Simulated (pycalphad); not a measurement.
## Effect of Al content in Ce-Al

CALPHAD calculation (pycalphad, COST 507 light-alloy database (1999)), 1 atm. The data set is of 1999 and partly superseded. Amounts are mole fractions of atoms.

### Question
One of these alloys has its liquidus at 1477 K, its solidus at 941 K, and holds AL_CEND 0.84, AL_CEND3L 0.16 at 510 K. Which?
(A) Ce-23.45Al (wt.%)
(B) Ce-69.18Al (wt.%)
(C) Ce-14.12Al (wt.%)
(D) Ce-3.374Al (wt.%)

### Answer
C, Ce-14.12Al (wt.%). The others: Ce-3.374Al (wt.%), liquidus 874, solidus 857; Ce-23.45Al (wt.%), liquidus 1733, solidus 1115; Ce-69.18Al (wt.%), liquidus 1247, solidus 897

Database names, with the compositions (at.%) that they take in these runs: AL_CEND3L: Ce 75 Al 25; AL_CEND: Ce 50 Al 50.
